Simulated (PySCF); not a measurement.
Gas-phase reaction: ethylsilane + C3H4 (allene) + 3 H2CSiH2 → 4 (CH3)2Si

Computed with PySCF and rigid-rotor harmonic-oscillator thermochemistry at 1 bar. † marks an energy on the PBE0/def2-TZVP geometry and frequencies; other levels use their own. 6-31G* has spherical d functions here. All species are closed-shell singlets. B3LYP is the form with VWN-RPA correlation. No R ln 2 is added for the mirror-image form of (CH3)2Si. H2CSiH2, (CH3)2Si: computed as isolated molecules; such fragments, hydroxides, amides, oligomers or adducts are transient or little studied in the gas. The harmonic model lacks anharmonicity and excited electronic states, which grow with temperature; levels with a mode under 35 cm⁻¹ are left out. Internal rotation in ethylsilane, (CH3)2Si is treated as a harmonic vibration of one conformer, which makes the entropy rough.

ΔH° and ΔS° at 298 K: B3LYP/6-31G* -149 kJ, -78 J/K; B3LYP/def2-TZVP† -114 kJ, -88 J/K; BLYP/def2-TZVP† -84 kJ, -88 J/K.

Problem. With the heat capacities included, give log10 K (1 bar) at 500, 600, 800, 1400, 1800 K from B3LYP/6-31G*, B3LYP/def2-TZVP†, BLYP/def2-TZVP†.

Solution. 
```csv
T (K),B3LYP/6-31G*,B3LYP/def2-TZVP†,BLYP/def2-TZVP†
500,11.6,7.4,4.3
600,9.0,5.4,2.8
800,5.8,3.0,1.1
1400,1.6,-0.1,-1.2
1800,0.4,-1.0,-1.9
```
